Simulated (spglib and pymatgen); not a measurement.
# CdPd in P4/mmm

Space group P4/mmm (No. 123); a = 3.037 Å, b = 3.037 Å, c = 3.693 Å, α = 90.00°, β = 90.00°, γ = 90.00°

```
atom  site  symmetry       x       y       z
----  ----  --------  ------  ------  ------
Cd      1a     4/mmm  0.0000  0.0000  0.0000
Pd      1d     4/mmm  0.5000  0.5000  0.5000
```

**Question.** How many optical modes are there at Γ, of which symmetry, and which show in IR and Raman spectra?

**Answer.** Point group 4/mmm, 2 atoms in the primitive cell, 6 modes. Γ = 2A2u + 2Eu. Acoustic: A2u + Eu. IR active: A2u + Eu. Raman active: none. Silent: none. (Labels as in phonopy's character tables, standard setting.)

**Question.** Which tensor components does the point group allow?

**Answer.** 
- Point group: 4/mmm
- Centre of inversion: yes
- Chiral (Sohncke) group: no
- Spontaneous polarisation: forbidden
- Dielectric tensor: 2 independent; non-zero ε11, ε22, ε33
- Piezoelectric tensor: all zero
- Elastic tensor: 6 independent; non-zero C11, C12, C13, C22, C23, C33, C44, C55, C66

(Cartesian frame: a along x, b in the xy plane; Voigt indices.)

The structure is the DFT-relaxed one (GGA, GGA+U or r2SCAN) of Materials Project entry mp-1696. Analysis: spglib and pymatgen, 0.01 Å.
